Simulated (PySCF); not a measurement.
C2H7GaO. Atoms are numbered in the order given.

```xyz
11

Ga    -0.3596    -0.6307     0.0000
H     -1.3748    -1.8223     0.0000
C     -0.6786     1.3295     0.0000
C      0.5958     2.1810     0.0000
H     -1.3084     1.5608    -0.8775
H     -1.3084     1.5608     0.8775
H      1.2205     1.9828     0.8870
H      1.2205     1.9828    -0.8870
H      0.3716     3.2614     0.0000
O      1.3515    -1.1938     0.0000
H      2.0101    -0.4874     0.0000
```
Charge 0, spin multiplicity 1.

Coordinates come from a B3LYP-D3(BJ)/def2-SVP optimisation. The structure was generated by enumeration; whether it is a known compound was not checked. The values are those of a single conformer.

Computed with PBE0/pcSseg-1 run with PySCF.

GIAO shieldings, no solvent; atoms alike by connectivity are averaged. δ = σ(ref) − σ: ¹H against TMS (σ = 31.56 ppm); ¹³C against TMS (σ = 186.3 ppm); ¹⁷O against H2O (σ = 334.2 ppm), references at their B3LYP-D3(BJ)/def2-TZVP geometries, non-relativistic.

```tsv
nucleus	atoms	count	δ (ppm)
¹H	H2	1	5.67
¹H	H11	1	4.16
¹H	H7, H8, H9	3	1.45
¹H	H5, H6	2	1.01
¹³C	C3	1	13.8
¹³C	C4	1	12.5
¹⁷O	O10	1	111.6
```
